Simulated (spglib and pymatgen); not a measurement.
## Rb2WS4 structure problem

An unreduced description of a crystal follows.

```
CELL_PARAMETERS angstrom
     14.69592     5.20847    -3.30760
    -14.37278    -2.08325     9.66462
     -2.23719    -5.28934    10.62391
ATOMIC_POSITIONS crystal
  Rb 0.18089 0.05992 0.41467
  Rb 0.37694 0.81737 0.65722
  Rb 0.79666 0.90005 0.07454
  Rb 0.99271 0.65750 0.31709
  Rb 0.29666 0.23709 0.73750
  Rb 0.87694 0.48033 0.99426
  Rb 0.68089 0.84568 0.62891
  Rb 0.49271 0.87174 0.10285
  S  0.42793 0.05815 0.66629
  S  0.24537 0.15897 0.06547
  S  0.74537 0.87559 0.34885
  S  0.36186 0.02830 0.94629
  S  0.81174 0.68912 0.78547
  S  0.24567 0.37589 0.34885
  S  0.86186 0.23924 0.73535
  S  0.55230 0.22411 0.25048
  S  0.42823 0.84183 0.38291
  S  0.74567 0.65927 0.06547
  S  0.12130 0.29311 0.68148
  S  0.05230 0.42431 0.05028
  S  0.31174 0.47818 0.99641
  S  0.92823 0.55845 0.66629
  S  0.62130 0.49331 0.48128
  S  0.92793 0.34153 0.38291
  W  0.59058 0.43422 0.04037
  W  0.08302 0.42666 0.54793
  W  0.09058 0.29076 0.18383
  W  0.58302 0.28320 0.69139
```

Problem. Determine the space group and list the independent atoms.

Solution. Orthorhombic, point group mmm, Pearson symbol oP28; the primitive cell holds 28 atoms. Sites, in one of the equivalent choices of origin:

Space group Pnma (No. 62); a = 9.776 Å, b = 7.091 Å, c = 12.589 Å, α = β = γ = 90.00°

```tsv
atom	site	symmetry	x	y	z
Rb	4c	.m.	0.1559	0.2500	0.8929
Rb	4c	.m.	0.4599	0.2500	0.1685
W	4c	.m.	0.2462	0.2500	0.5717
S	4c	.m.	0.0251	0.2500	0.6055
S	8d	1	0.1587	0.0001	0.1417
S	4c	.m.	0.2845	0.2500	0.3999
```

The structure is the DFT-relaxed one (GGA, GGA+U or r2SCAN) of Materials Project entry mp-17048. (spglib and pymatgen; tolerance 0.01 Å.)
